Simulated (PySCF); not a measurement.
Gas-phase reaction: SiHCl + 3 C2H4 ⇌ (CH3)3SiCl + C3H4 (propyne)

Computed with PySCF and rigid-rotor harmonic-oscillator thermochemistry at 1 bar. † marks an energy on the PBE0/def2-TZVP geometry and frequencies; other levels use their own. CCSD(T) freezes the core. All species are closed-shell singlets. B3LYP is the form with VWN-RPA correlation. SiHCl: computed as isolated molecules; such fragments, hydroxides, amides, oligomers or adducts are transient or little studied in the gas. CCSD(T) isn't extrapolated to the basis-set limit. The harmonic model lacks anharmonicity and excited electronic states, which grow with temperature; levels with a mode under 35 cm⁻¹ are left out. Internal rotation in (CH3)3SiCl is treated as a harmonic vibration of one conformer, which makes the entropy rough.

ΔH° and ΔS° at 298 K: B3LYP/def2-TZVP† -327 kJ, -299 J/K; BLYP/def2-TZVP† -292 kJ, -299 J/K; CCSD(T)/def2-SVP† -341 kJ, -299 J/K; PBE/def2-SVP -366 kJ, -298 J/K.

Problem. With the heat capacities included, give log10 K (1 bar) at 600, 800, 1600, 1800, 2500 K from B3LYP/def2-TZVP†, BLYP/def2-TZVP†, CCSD(T)/def2-SVP†, PBE/def2-SVP.

Solution. 
| T (K) | B3LYP/def2-TZVP† | BLYP/def2-TZVP† | CCSD(T)/def2-SVP† | PBE/def2-SVP |
|---|---|---|---|---|
| 600 | 13.1 | 10.1 | 14.3 | 16.6 |
| 800 | 6.3 | 4.0 | 7.2 | 8.9 |
| 1600 | -3.6 | -4.7 | -3.1 | -2.3 |
| 1800 | -4.6 | -5.6 | -4.2 | -3.4 |
| 2500 | -6.8 | -7.5 | -6.5 | -6.0 |
